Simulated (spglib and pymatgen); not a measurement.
Simulated powder pattern, Fe Kα, λ = 1.93735 Å (kinematic, ideal powder, no thermal factors, no anomalous dispersion; the 14 strongest lines at most, above 1 %, up to 2θ = 90°):

| 2θ (°) | I/Imax (%) |
|---|---|
| 33.72 | 4.8 |
| 39.14 | 100 |
| 56.54 | 69 |
| 67.48 | 1.9 |
| 70.92 | 24 |
| 84.11 | 12 |

Pick the candidate that matches the pattern.
(A) AgBr, Fm-3m (No. 225), a = b = c = 5.7843 Å, α = β = γ = 90.00°
(B) Ag2S, P2₁/m (No. 11), a = 4.2218 Å, b = 7.4048 Å, c = 4.2336 Å, α = γ = 90.00°, β = 111.80°
(C) Ag2S, P2₁/c (No. 14), a = 4.5544 Å, b = 7.0211 Å, c = 9.3436 Å, α = γ = 90.00°, β = 117.39°
(D) Ag2S, P2₁2₁2₁ (No. 19), a = 4.3335 Å, b = 6.9326 Å, c = 7.2969 Å, α = β = γ = 90.00°

A, AgBr, Fm-3m (No. 225), a = b = c = 5.7843 Å, α = β = γ = 90.00°

Other candidates: Ag2S, DFT-relaxed, Materials Project mp-556225; Ag2S, DFT-relaxed, Materials Project mp-1102900; Ag2S, DFT-relaxed, Materials Project mp-1095694.

The structure is the DFT-relaxed one (GGA, GGA+U or r2SCAN) of Materials Project entry mp-23231. Worked out with spglib and pymatgen to 0.01 Å.
